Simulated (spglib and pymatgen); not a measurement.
Space group P-3m1 (No. 164); a = 5.7203 Å, b = 5.7203 Å, c = 7.0327 Å, α = 90.00°, β = 90.00°, γ = 120.00°

```
atom  site  symmetry       x       y       z
----  ----  --------  ------  ------  ------
Sr      1a      -3m.  0.0000  0.0000  0.0000
Sr      2d       3m.  0.6667  0.3333  0.3263
Mg      1b      -3m.  0.0000  0.0000  0.5000
Ta      2d       3m.  0.3333  0.6667  0.1811
O       3e     .2/m.  0.0000  0.5000  0.0000
O       6i       .m.  0.1685  0.3370  0.3270
```

In the conventional cell, repeated periodically, the O atom at (0.1685, 0.3370, 0.3270) of the first cell is removed; no atom relaxes.

Q: What space group results, and how do the sites split?

A: Monoclinic, point group m (order 2, from 12), Pearson symbol mS28. Sites in one of the equivalent settings:

Space group Cm (No. 8); a = 9.9078 Å, b = 5.7203 Å, c = 7.0327 Å, α = 90.00°, β = 90.00°, γ = 90.00°

```
atom  site  symmetry       x       y       z
----  ----  --------  ------  ------  ------
Sr      2a         m  0.0000  0.0000  0.0000
Sr      2a         m  0.1667  0.5000  0.3263
Sr      2a         m  0.3333  0.0000  0.6737
Mg      2a         m  0.5000  0.5000  0.5000
Ta      2a         m  0.1667  0.5000  0.8189
Ta      2a         m  0.3333  0.0000  0.1811
O       2a         m  0.0000  0.5000  0.0000
O       4b         1  0.2500  0.2500  0.0000
O       2a         m  0.3315  0.5000  0.6730
O       4b         1  0.0843  0.2528  0.6730
O       4b         1  0.4157  0.2472  0.3270
```

Structure: Materials Project mp-1103508, relaxed with DFT. (spglib and pymatgen; tolerance 0.01 Å.)
